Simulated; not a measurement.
# k-point convergence of GW for RuIBr (1T monolayer (Janus))

How dense a mesh does GW need for RuIBr (1T monolayer (Janus)), and how does the time grow?

Main program and level: unnamed code; G0W0 on PBE, plane waves, PAW.

Report form: the programs' logs are mostly left out.

### Step 1. The structure

The cell holds 3 atoms: 1 Ru, 1 Br and 1 I. Its edges and angles: a = 3.905 Å, b = 3.905 Å, c = 28.700 Å, α = 90.0°, β = 90.0°, γ = 120.0°. Vacuum lies along c.

The structure was relaxed with PBE. The runs that relaxed it are not among those shown. Spin-orbit coupling is left out unless a step names it. The default PAW set here is soft_2. Its files were made with PBE. The Coulomb interaction is cut off across the vacuum.

### Step 2. The 3×3×1 mesh

G0W0 replaces the xc potential by the self-energy, built once from these orbitals. Only a window of levels is corrected, while the sums run over the empty bands that the input names.

input.yaml

```yaml
crystal:
  lattice:
    - [3.9048318682, 0.0, 0.0]
    - [-1.9524159341, 3.3816835953, 0.0]
    - [0.0, 0.0, 28.7]
  atoms:
    - { symbol: Ru, position: [0.0, 0.0, 0.4991747344] }
    - { symbol: Br, position: [0.3333333333, 0.6666666667, 0.547480583] }
    - { symbol: I, position: [0.6666666667, 0.3333333333, 0.452519417] }
  periodic: [true, true, false]
kpoints:
  mp_grid: { grid: [3, 3, 1] }
hamiltonian:
  xc: pbe
scf:
  occupations: { method: fixed }
gw:
  n_empty_bands: 234
  ecut_chi: 42.0
  qp_bands: [v2, c2]
  qp_kpoints: band_edges
  screening: { model: contour_deformation }
```

Command:

```bash
$ dft run input.yaml --threads 8 --pin off --max-ram 13824MiB --backend cpu --events-out ev --progress --plain --runs-dir out
```

Elapsed: 15 s, on 8 threads of Arm Neoverse V1, shared host; peak memory 1.8 GiB; 1.7 min of CPU time.

This step gave:

```yaml
bands_summed: 254
plane_waves_in_the_screening_matrix: 223
q_points_in_the_mesh: 9
g0w0_gap_on_the_mesh: 2.262 eV
k_of_the_valence_top: 0, 0.3333, 0
k_of_the_conduction_bottom: 0.3333, 0.3333, 0
starting_gap_on_the_mesh: 1.367 eV
z_at_the_valence_top: 0.6593
z_at_the_conduction_bottom: 0.6873
least_direct_g0w0_gap_on_the_computed_points: 2.346 eV
```

The gap on the mesh goes from 1.37 eV to 2.26 eV, a correction of +0.90 eV. The program marks an edge row as in doubt. Between the two edge states, bare exchange in place of the xc potential would open the gap by 8.76 eV, and correlation takes back 7.87 eV.

### Step 3. The 6×6×1 mesh

A second mesh at equal bands and cutoff isolates the sampling error.

Changes to input.yaml since step 2:

```diff
@@ -11,3 +11,3 @@
 kpoints:
-  mp_grid: { grid: [3, 3, 1] }
+  mp_grid: { grid: [6, 6, 1] }
 hamiltonian:
```

Run time: 48 s. Hardware: 8 threads; peak memory 3.8 GiB.

This step gave:

```yaml
bands_summed: 254
plane_waves_in_the_screening_matrix: 223
q_points_in_the_mesh: 36
g0w0_gap_on_the_mesh: 2.177 eV
k_of_the_valence_top: 0, 0.1667, 0
k_of_the_conduction_bottom: 0.3333, 0.3333, 0
starting_gap_on_the_mesh: 1.255 eV
z_at_the_valence_top: 0.6631
z_at_the_conduction_bottom: 0.6830
least_direct_g0w0_gap_on_the_computed_points: 2.191 eV
```

Against the run with 3×3×1 mesh, 234 empty bands, screening to 42 eV, the gap moves by −0.08 eV, while the start moved by −0.11 eV. A band edge is found at another k point on this mesh.

### Step 4. The 9×9×1 mesh

Changes to input.yaml since step 3:

```diff
@@ -11,3 +11,3 @@
 kpoints:
-  mp_grid: { grid: [6, 6, 1] }
+  mp_grid: { grid: [9, 9, 1] }
 hamiltonian:
```

It took 2.6 min on 8 threads; peak memory 3.9 GiB; 20 min of CPU time.

This step gave:

- bands summed: 254
- plane waves in the screening matrix: 223
- G0W0 gap on the mesh: 2.027 eV
- k of the valence top: 0, 0.2222, 0
- k of the conduction bottom: 0, 0.2222, 0
- starting gap on the mesh: 1.148 eV
- least direct G0W0 gap on the computed points: 2.027 eV

Against the run with 6×6×1 mesh, 234 empty bands, screening to 42 eV, the gap moves by −0.15 eV, while the start moved by −0.11 eV. A band edge is found at another k point on this mesh.

### Step 5. The meshes together

Times are wall times on 8 threads of Arm Neoverse V1, shared host, good to a factor of about two.

```csv
mesh,points,irreducible,start (eV),G0W0 (eV),shift (eV),mean of 1 + 4πα/V (set by the cell height),time
3×3×1,9,3,1.367,2.262,+0.895,2.34,15 s
6×6×1,36,7,1.255,2.177,+0.922,2.49,48 s
9×9×1,81,12,1.148,2.027,+0.879,2.47,2.6 min
```

### Step 6. What came out

| Item | Value |
| --- | --- |
| 3×3×1 | 2.262 eV (shift +0.895) |
| 6×6×1 | 2.177 eV (shift +0.922) |
| 9×9×1 | 2.027 eV (shift +0.879) |
| settings | PBE start, 234 empty bands, 42 eV |

In words: The shift is +0.90 eV on 3×3×1 and +0.88 eV on 9×9×1. On 9×9×1 the edges lie at (0.000, 0.222, 0.000) and (0.000, 0.222, 0.000), on 6×6×1 at (0.000, 0.167, 0.000) and (0.333, 0.333, 0.000), so these two shifts belong to different pairs of states. The mean of 1 + 4πα/V (set by the cell height) ranges from 2.34 to 2.49 and ends at 2.47. The starting gap changes too, by 0.22 eV, since the meshes hold different points and converge the density differently. From 9 to 81 points the time grows 10-fold. Bands and cutoff are modest here, so the values stand off the basis limit. The mesh in the plane is coarse for a sheet; gap and any exciton binding can still move on denser ones. The runs have no spin polarisation. For a closed low-spin shell that is the natural state; where a d or f shell is open it is a constraint, and the gap is then not the crystal's own. With d states at the gap, one-shot GW leans hard on its start. The many-body steps are scalar-relativistic: spin-orbit coupling is not in them. The program marks a band-edge row as in doubt, so the gap is less sure than its digits.

[Paths, hosts, dates, memory and timing lines, banners, echoed tables and standing remarks are left out of the program output.]

[Logs are printed without paths, hosts, clocks, repeated set-up lines and the standing remarks that a program may print on its own settings, such as how far it seeks lower states.]

[Runs of the session that timed out or met a known fault of the program may be left out.]

[Cells called generated may have been cut or substituted from an entry of the Crystallography Open Database or the Materials Project.]

[Hosts, paths, dates, database ids (printed as entryN), source tags and the programs' standing remarks are cut or masked in the printed files.]
